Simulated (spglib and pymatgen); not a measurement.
Simulated powder pattern, Fe Kα, λ = 1.93735 Å (kinematic, ideal powder, no thermal factors, no anomalous dispersion; the 14 strongest lines at most, above 1 %, up to 2θ = 90°):

```json
[
 {"2θ (°)": "22.37", "I/Imax (%)": "44"},
 {"2θ (°)": "28.74", "I/Imax (%)": "33"},
 {"2θ (°)": "31.48", "I/Imax (%)": "100"},
 {"2θ (°)": "33.68", "I/Imax (%)": "41"},
 {"2θ (°)": "37.35", "I/Imax (%)": "19"},
 {"2θ (°)": "42.87", "I/Imax (%)": "45"},
 {"2θ (°)": "43.70", "I/Imax (%)": "25"},
 {"2θ (°)": "44.59", "I/Imax (%)": "35"},
 {"2θ (°)": "45.65", "I/Imax (%)": "46"},
 {"2θ (°)": "46.51", "I/Imax (%)": "25"},
 {"2θ (°)": "50.44", "I/Imax (%)": "45"},
 {"2θ (°)": "51.17", "I/Imax (%)": "33"},
 {"2θ (°)": "63.57", "I/Imax (%)": "28"},
 {"2θ (°)": "63.73", "I/Imax (%)": "17"}
]
```

### Question
Pick the candidate that matches the pattern.
(A) La3TiAlS7, P6₃ (No. 173), a = b = 10.4124 Å, c = 5.8375 Å, α = β = 90.00°, γ = 120.00°
(B) La3AlNiS7, P6₃ (No. 173), a = b = 10.2614 Å, c = 5.8949 Å, α = β = 90.00°, γ = 120.00°
(C) La3AlCrS7, P6₃ (No. 173), a = b = 10.2141 Å, c = 6.0504 Å, α = β = 90.00°, γ = 120.00°
(D) La3AlZnS7, P6₃ (No. 173), a = b = 10.2828 Å, c = 5.9889 Å, α = β = 90.00°, γ = 120.00°

### Answer
C, La3AlCrS7, P6₃ (No. 173), a = b = 10.2141 Å, c = 6.0504 Å, α = β = 90.00°, γ = 120.00°

Other candidates: La3AlZnS7, DFT-relaxed, Materials Project mp-1191872; La3AlNiS7, DFT-relaxed, Materials Project mp-1191776; La3TiAlS7, DFT-relaxed, Materials Project mp-1191294.

The structure is the DFT-relaxed one (GGA, GGA+U or r2SCAN) of Materials Project entry mp-861904. Worked out with spglib and pymatgen to 0.01 Å.
